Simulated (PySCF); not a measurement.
dichlorodifluoromethane (CCl₂F₂), SMILES FC(F)(Cl)Cl. The structure is a stationary point at PBE-D3(BJ)/def2-SVP.

All values below come from PySCF with PBE-D3(BJ)/def2-SVP.

Harmonic wavenumbers (cm⁻¹): 251, 309, 417, 426, 439, 653, 857, 1095, 1177. Rotational constants (GHz): 4.020, 2.548, 2.153; symmetry number 2.

Question: Work out the zero-point energy and the ideal-gas rigid-rotor harmonic-oscillator thermochemistry at 298.15 K and 1 atm.

Answer: ZPE = ½ Σ hcν = ½ × 5624 cm⁻¹ = 33.64 kJ/mol. H − E(el) = 48.77 kJ/mol. Entropy in J/(mol K): translation 168.55, rotation 107.54, vibration 26.51, total 302.60. G − E(el) = -41.45 kJ/mol. Cp = 73.58 J/(mol K).
